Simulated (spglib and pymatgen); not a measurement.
```cif
data_As4Ru4
_chemical_formula_sum 'As4 Ru4'
_space_group_name_H-M_alt 'Pnma'
_space_group_IT_number 62
_space_group_name_Hall '-P 2ac 2n'
_cell_length_a 5.73150
_cell_length_b 3.34278
_cell_length_c 6.36869
_cell_angle_alpha 90.000
_cell_angle_beta 90.000
_cell_angle_gamma 90.000
loop_
_atom_site_label
_atom_site_type_symbol
_atom_site_symmetry_multiplicity
_atom_site_Wyckoff_symbol
_atom_site_fract_x
_atom_site_fract_y
_atom_site_fract_z
_atom_site_occupancy
As1 As 4 c 0.19622 0.25000 0.43010 1
Ru1 Ru 4 c 0.00543 0.75000 0.20446 1
```

**Question.** Compute the powder pattern for Fe Kα radiation (λ = 1.93735 Å).

**Answer.** Simulated powder pattern, Fe Kα, λ = 1.93735 Å (kinematic, ideal powder, no thermal factors, no anomalous dispersion; the 30 strongest lines at most, above 1 %, up to 2θ = 90°):

```csv
2θ (°),d (Å),I/Imax (%),hkl
35.42,3.184,8.5,(002)
38.21,2.960,43,(011)
39.51,2.866,8.2,(200)
40.73,2.784,24,(102)
43.23,2.630,62,(111)
43.51,2.613,5.0,(201)
52.88,2.176,6.6,(210)
53.85,2.139,42,(112)
54.10,2.130,56,(202)
56.13,2.059,100,(211)
58.23,1.991,21,(103)
63.92,1.830,17,(301)
65.26,1.796,5.7,(212)
65.44,1.792,42,(013)
69.20,1.706,3.2,(203)
70.84,1.671,27,(020)
72.50,1.638,2.2,(302)
74.24,1.605,3.4,(311)
78.31,1.534,7.2,(104)
81.77,1.480,1.5,(022)
84.28,1.444,1.8,(220)
85.07,1.433,14,(400)+(122)
86.02,1.420,3.7,(303)
86.94,1.408,1.5,(221)
88.02,1.394,9.0,(114)
88.21,1.392,2.8,(204)
```

Coordinates from mp-15650 of the Materials Project (computed, not measured). (spglib and pymatgen; tolerance 0.01 Å.)
